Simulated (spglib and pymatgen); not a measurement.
Space group Fmmm (No. 69); a = 8.600 Å, b = 9.354 Å, c = 14.260 Å, α = β = γ = 90.00°

```json
[
 {"atom": "K", "site": "8f", "symmetry": "222", "x": "0.2500", "y": "0.2500", "z": "0.2500"},
 {"atom": "K", "site": "8h", "symmetry": "m2m", "x": "0.0000", "y": "0.2728", "z": "0.0000"},
 {"atom": "P", "site": "16n", "symmetry": ".m.", "x": "0.2162", "y": "0.0000", "z": "0.0754"},
 {"atom": "P", "site": "8i", "symmetry": "mm2", "x": "0.0000", "y": "0.0000", "z": "0.1515"}
]
```

Q: Describe the stacking of atomic layers parallel to (001) and the surface mesh of an ideal cut.

A: Surface mesh 6.353 Å × 6.353 Å, angle 94.8°, area 40.22 Å². The stacking repeats (up to a lateral shift) every 7.130 Å. Layers (atoms within 0.1 Å grouped), per mesh:

| layer | height (Å) | atoms | gap to next (Å) |
|---|---|---|---|
| 1 | 0.00 | P | 1.09 |
| 2 | 1.09 | P2 | 1.08 |
| 3 | 2.16 | K2 | 1.08 |
| 4 | 3.24 | P2 | 1.09 |
| 5 | 4.32 | P | 1.40 |
| 6 | 5.73 | K2 | 1.40 |

The structure is the DFT-relaxed one (GGA, GGA+U or r2SCAN) of Materials Project entry mp-8262. Analysis: spglib and pymatgen, 0.01 Å.
